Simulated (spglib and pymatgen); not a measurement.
A powder of Y2Ti2S2O5 is tetragonal.

Simulated powder pattern, Fe Kα, λ = 1.93735 Å (kinematic, ideal powder, no thermal factors, no anomalous dispersion; the 18 strongest lines at most, above 1 %, up to 2θ = 90°):

```
2θ (°)  I/Imax (%)
------  ----------
9.63            53
19.32           73
33.06          100
38.58           18
39.22           18
42.31           91
43.49           19
45.79           87
52.21           32
54.22           46
59.05           32
60.45           11
61.38           62
71.51           24
76.55           16
79.84           34
85.54           26
86.35           26
```

Assign Miller indices and find the cell.

Centring I, a = 3.796 Å, b = 3.796 Å, c = 23.091 Å, α = 90.00°, β = 90.00°, γ = 90.00°. Lines: 9.63° (002), 19.32° (004), 33.06° (103), 38.58° (105), 39.22° (008), 42.31° (110), 43.49° (112), 45.79° (107), 52.21° (116), 54.22° (109), 59.05° (118), 60.45° (0 0 12), 61.38° (200), 71.51° (213), 76.55° (1 1 12), 79.84° (217), 85.54° (1 0 15), 86.35° (219). The structure behind the pattern has space group I4/mmm (No. 139); the lines alone need not fix it.

Structure: Materials Project mp-25305, relaxed with DFT. By spglib and pymatgen, symprec 0.01 Å.
